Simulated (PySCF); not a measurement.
Gas-phase reaction: SnF₄ + 2 FO = SnO₂ + 6 F

Method: PySCF energies plus ideal-gas RRHO corrections (1 bar). † marks an energy on the PBE0/def2-TZVP geometry and frequencies; other levels use their own. MP2 and CCSD(T) freeze the core. Open shells (unrestricted): FO (multiplicity 2, electronic degeneracy 4), F (multiplicity 2, electronic degeneracy 6); the rest are closed-shell singlets. Spin-orbit splitting is ignored; it lowers the true energy and changes the entropy of FO, F. Sn: scalar-relativistic def2 core potential, no spin-orbit coupling. SnO₂: computed as isolated molecules; such fragments, hydroxides, amides, oligomers or adducts are transient or little studied in the gas. MP2 isn't extrapolated to the basis-set limit; its ΔH°(298 K) is 1292.3 kJ in def2-SVP and 1323.9 kJ in def2-TZVPP. CCSD(T) isn't extrapolated to the basis-set limit; its ΔH°(298 K) is 1244.4 kJ in def2-SVP and 1293.1 kJ in def2-TZVPP. The harmonic model lacks anharmonicity and excited electronic states, which grow with temperature; levels with a mode under 35 cm⁻¹ are left out. Warning, large T1 diagnostic: SnO₂ (CCSD(T)/def2-SVP†).

ΔH° and ΔS° at 298 K: CCSD(T)/def2-SVP† 1244 kJ, 461 J/K; HF/def2-TZVP† 821 kJ, 461 J/K; MP2/def2-TZVPP† 1324 kJ, 461 J/K; PBE0/def2-TZVP 1356 kJ, 461 J/K.

Problem. With the heat capacities included, give log10 K (1 bar) at 800, 1200, 1400, 1800, 2000 K from CCSD(T)/def2-SVP†, HF/def2-TZVP†, MP2/def2-TZVPP†, PBE0/def2-TZVP.

Solution. 
```csv
T (K),CCSD(T)/def2-SVP†,HF/def2-TZVP†,MP2/def2-TZVPP†,PBE0/def2-TZVP
800,-56.8,-29.2,-62.0,-64.1
1200,-29.5,-11.1,-33.0,-34.4
1400,-21.7,-5.9,-24.7,-25.9
1800,-11.3,1.0,-13.6,-14.5
2000,-7.6,3.4,-9.7,-10.5
```
